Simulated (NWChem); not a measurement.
Isomers of C2H4ClFSi, each optimised at PBE0/def2-SVP with NWChem, gas phase unless a solvent is named. Flexible species stand in one conformer each, which need not be the lowest.  Relative energies count from the lowest isomer at each level and are electronic, without zero-point energy, on those geometries.

A: F[SiH2]/C=C\Cl
B: C=C(F)[SiH2]Cl
C: C([SiH](F)Cl)=C
D: C=C(Cl)[SiH2]F

```tsv
quantity	A	B	C	D
relative energy, PBE/def2-TZVP (kcal/mol)	36.0	48.9	0.0	36.3
relative energy, M06-2X/def2-TZVP (kcal/mol)	38.2	53.3	0.0	38.5
SMD solvation free energy in toluene, PBE0/def2-SVP (kcal/mol)	-2.6	-1.7	-2.9	-2.2
```
